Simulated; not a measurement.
**A self-consistent single point of MnCrInS4 (Imma, 14 atoms in the cell) with the unnamed code**

Method of the run: PBEsol, default PAW files made with PBE (plane waves; the unnamed code).

This input was run:

Input for the unnamed code:
```yaml
crystal:
  lattice:
    - [-3.67233500, 3.72334500, 5.25159500]
    - [3.67233500, -3.72334500, 5.25159500]
    - [3.67233500, 3.72334500, -5.25159500]
  atoms:
    - { symbol: Mn, position: [0.87696000, 0.62696000, 0.25000000], spin: 4.0 }
    - { symbol: Mn, position: [0.12304000, 0.37304000, 0.75000000], spin: 4.0 }
    - { symbol: Cr, position: [0.50000000, 0.00000000, 0.00000000], spin: 3.0 }
    - { symbol: Cr, position: [0.50000000, 0.50000000, 0.50000000], spin: 3.0 }
    - { symbol: In, position: [0.50000000, 0.00000000, 0.50000000] }
    - { symbol: In, position: [0.00000000, 0.00000000, 0.00000000] }
    - { symbol: S, position: [0.73318000, 0.73602000, 0.50284000] }
    - { symbol: S, position: [0.26682000, 0.26398000, 0.49716000] }
    - { symbol: S, position: [0.73318000, 0.23034000, 0.99716000] }
    - { symbol: S, position: [0.26682000, 0.76966000, 0.00284000] }
    - { symbol: S, position: [0.72182000, 0.74934000, 0.97248000] }
    - { symbol: S, position: [0.27818000, 0.25066000, 0.02752000] }
    - { symbol: S, position: [0.27686000, 0.74934000, 0.52752000] }
    - { symbol: S, position: [0.72314000, 0.25066000, 0.47248000] }
basis:
  ecutwfc: 420.0
kpoints:
  mp_grid: { grid: [3, 3, 3], shift: [0.5, 0.5, 0.5] }
hamiltonian:
  xc: pbesol
  pseudopotentials: { kind: paw }
magnetization:
  spin_polarized: true
scf:
  occupations: { method: fermi_dirac, width: 0.1 }
output:
  forces: true
  eigenvalues: true
  stress: true
```

Log, with long lists cut:

```
WARN dft: RAYON_NUM_THREADS=1 ignored (pool sized by the plan → 1); use --threads N
Pseudopotentials: kind: paw
Pseudopotential: Mn, paw, valence charge 15
Pseudopotential: Cr, paw, valence charge 14
Pseudopotential: In, paw, valence charge 13
Pseudopotential: S, paw, valence charge 6
Crystal: 14 atoms, lattice volume = 287.228 Å³
Basis set: ecut = 420 eV, 5669 PW (Γ), exchange–correlation on 100×100×100 points (8 copies of the dense FFT grid, shifted against one another)
Bands: 88, of which v1, the nominal top of the filled ones, is band 66 counted from 1 (65 counted from 0)
Symmetry: 8 space group operations
Space group: Imma (ITA 74), of the structure as read, at distance tolerance 6.6e-5 Å
Magnetic group: BNS 74.554 (UNI 652), of the structure as read, at distance tolerance 6.6e-5 Å
k-points: 8 of 27
PAW frozen core: Mn, regenerated for the run's functional, and the local potential with it
PAW frozen core: Cr, regenerated for the run's functional, and the local potential with it
PAW frozen core: In, regenerated for the run's functional, and the local potential with it
PAW frozen core: S, regenerated for the run's functional, and the local potential with it
Initial density: superposition of atomic densities (chi_scale 0.1, normalization cell, long waves kept (reshape's long-wave potential 0.03 eV rms))
Starting moments: Σ|m| = 14 μB on 4 of 14 sites
Initial wavefunctions: pseudopotential atomic-orbital guess
Eigensolver: davidson
Functional: x = pbesol(κ = 0.804, μ = 0.12345679012345678), c = pbesol(β = 0.046)
SCF iter   1: F=—  HF=-32574.231129 eV  |F-HF|=—  |Δ(HF+E_count)|=         —  Δρ=5.26e-2 (↑5.26e-2 ↓2.73e-2)  dr2=1.46e1  dr2_m=1.50e0  M=15.652 μB ∫|m|=15.814 μB  β_m=0.30  ethr=3.10e-3  ⟨swp⟩=6.1  Hψ=5207  notcnv=0  defer=6
Mixer restart at iter 1: flushing history
all-band conjugate gradients solve this SCF's bands
preconditioner: auto → Kerker (q_TF=auto, 2.397 Å⁻¹)
spin=Collinear: Kerker preconditioning applied to the charge; magnetization (m = ρ↑ − ρ↓) channel mixes plain (no charge-response kernel on spin).
SCF iter   2: F=—  HF=-32574.266305 eV  |F-HF|=—  |Δ(HF+E_count)|=   3.52e-2  Δρ=2.77e-2 (↑2.77e-2 ↓1.98e-2)  dr2=3.67e0  dr2_m=8.32e-1  M=15.922 μB ∫|m|=16.192 μB  β_m=0.44  ethr=3.10e-3  ⟨swp⟩=3.0  Hψ=2999  notcnv=0  defer=82
   [... lines left out ...]
SCF iter  18: F=—  HF=-32573.991486 eV  |F-HF|=—  |Δ(HF+E_count)|=   4.20e-6  Δρ=8.39e-6 (↑8.02e-6 ↓8.39e-6)  dr2=6.24e-7  dr2_m=8.53e-8  M=3.973 μB ∫|m|=15.740 μB  β_m=0.82  ethr=3.22e-8  ⟨swp⟩=2.0  Hψ=2368  notcnv=0  defer=44
SCF iter  19: F=—  HF=-32573.991486 eV  |F-HF|=—  |Δ(HF+E_count)|=   2.56e-7  Δρ=3.37e-6 (↑3.00e-6 ↓3.37e-6)  dr2=1.42e-7  dr2_m=5.09e-9  M=3.973 μB ∫|m|=15.740 μB  β_m=0.91  ethr=4.73e-10  ⟨swp⟩=2.0  Hψ=1945  notcnv=0  defer=44
SCF iter  20: F=—  HF=-32573.991486 eV  |F-HF|=—  |Δ(HF+E_count)|=   1.73e-8  Δρ=1.24e-6 (↑1.24e-6 ↓8.78e-7)  dr2=1.58e-8  dr2_m=3.36e-10  M=3.973 μB ∫|m|=15.740 μB  β_m=0.95  ethr=1.07e-10  ⟨swp⟩=2.0  Hψ=1893  notcnv=0  defer=44
SCF iter  21: F=-32573.991486 eV  HF=-32573.991486 eV  |F-HF|=8.98e-9  |Δ(HF+E_count)|=   5.39e-9  Δρ=8.77e-7 (↑7.13e-7 ↓8.77e-7)  dr2=1.02e-8  dr2_m=7.97e-11  M=3.973 μB ∫|m|=15.740 μB  ethr=1.19e-11  ⟨swp⟩=9.8  Hψ=5220  notcnv=0
SCF 1 converged in 21 iterations: F = -32573.991486 eV  dr2 = 1.02e-8
WARN: the starting moments were not kept: 2 of 4 ended reversed and 2 kept their direction, counting a site from 0.1 μB …
WARN: an SCF from ferrimagnetic starting moments (-4.18, 4.18, -3.00, -3.00, 0.00, 0.00, 0.00, 0.00, 0.00, 0.00, 0.00, 0.00, 0.00, 0.00 Bohr magnetons, atom by …
this state was not tested for a lower state beside it, because too few of the mixer's solves of this state at the end of the SCF gave a reading for the test …
SCF converged after 21 iterations
Magnetization: 3.9732 μB (67.9866 up, 64.0134 down)
Absolute magnetization: 15.7438 μB (∫|ρ↑−ρ↓|, with the PAW one-centre terms)
Spin contamination: 5.8471 ħ² per cell (⟨S²⟩ above its minimum at these occupations)
   [... lines left out ...]
Free energy (F): -32573.991486 eV
Fermi energy:    7.813964 eV
   [... lines left out ...]
--- Stress (GPa, compression-positive) ---
       -5.145073       0.000000       0.000000
        0.000000      -4.347225       0.000000
        0.000000       0.000000      -4.683336
  P = ⅓ Tr σ = -4.7252 GPa (-47.252 kbar)
  The stress holds the Pulay correction. Without it, at fixed plane waves, as pw.x and ABINIT print it: P = -4.7555 GPa
--- Band table (eV; the first three rows and the last of 16) ---
  k-point 0 ↑: bands = ["-73.3246", "-73.3246", "-62.1483", "-62.1481", "-42.2339", "-42.2338", "-42.1931", "-42.1930", "-42.1684", "-42.1683", "-33.6912", "-33.6876", "-33.6443", "-33.6434", "-33.5946", "-33.5914", "-6.9548", "-6.8458", "-6.7527", [...]
  k-point 1 ↑: bands = ["-73.3246", "-73.3246", "-62.1484", "-62.1479", "-42.2339", "-42.2338", "-42.1931", "-42.1930", "-42.1684", "-42.1683", "-33.6931", "-33.6858", "-33.6448", "-33.6429", "-33.5961", "-33.5898", "-7.0353", "-6.9041", "-6.7110", [...]
  k-point 2 ↑: bands = ["-73.3246", "-73.3246", "-62.1484", "-62.1479", "-42.2339", "-42.2338", "-42.1931", "-42.1930", "-42.1684", "-42.1683", "-33.6931", "-33.6858", "-33.6448", "-33.6429", "-33.5961", "-33.5898", "-6.9415", "-6.8571", "-6.7528", [...]
  k-point 7 ↓: bands = ["-68.8674", "-68.8674", "-64.9593", "-64.9588", "-37.8365", "-37.8364", "-37.8207", "-37.8207", "-37.7983", "-37.7982", "-36.4262", "-36.4198", "-36.4129", "-36.4116", "-36.3976", "-36.3929", "-7.0088", "-6.9074", "-6.7072", [...]
```

The run converged in 21 iterations.

The starting cell comes from a database of computed structures (which also holds hypothetical and non-ambient phases and stackings), without a prior relaxation at this level. The magnetic order is the one reached from the typed start; others were not searched systematically. The program warned that a starting moment was not kept. The program warned that, by what it read of turns of the moments, another magnetic order lies lower. With a pressure of about -5 GPa the cell is away from its equilibrium volume at this level. The unnamed code's pressure includes its estimate of the finite-basis (Pulay) stress.

Cost on one core of a shared machine: roughly 50 s.
